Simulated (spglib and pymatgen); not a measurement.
# Mn₂₀(MoC₂)₃ structure problem

Mn$_{20}$(MoC$_{2}$)$_{3}$: cubic, a = 10.5299 Å, b = 10.5299 Å, c = 10.5299 Å, α = 90.00°, β = 90.00°, γ = 90.00°.

Give the spacings of the planes (2 3 -2) and (-2 1 3) and the angle between them.

d(2 3 -2) = 2.554 Å, d(-2 1 3) = 2.814 Å, angle between normals 117.0°; both lie in the zone [11 -2 8].

Compute d for (103) and (0 1 -1) and their interplanar angle.

d(103) = 3.330 Å, d(0 1 -1) = 7.446 Å, angle between normals 132.1°; both lie in the zone [-3 1 1].

Compute d for (-1 1 2) and (-2 3 -1) and their interplanar angle.

d(-1 1 2) = 4.299 Å, d(-2 3 -1) = 2.814 Å, angle between normals 70.9°; both lie in the zone [-7 -5 -1].

The structure is the DFT-relaxed one (GGA, GGA+U or r2SCAN) of Materials Project entry mp-1193216. (spglib and pymatgen; tolerance 0.01 Å.)
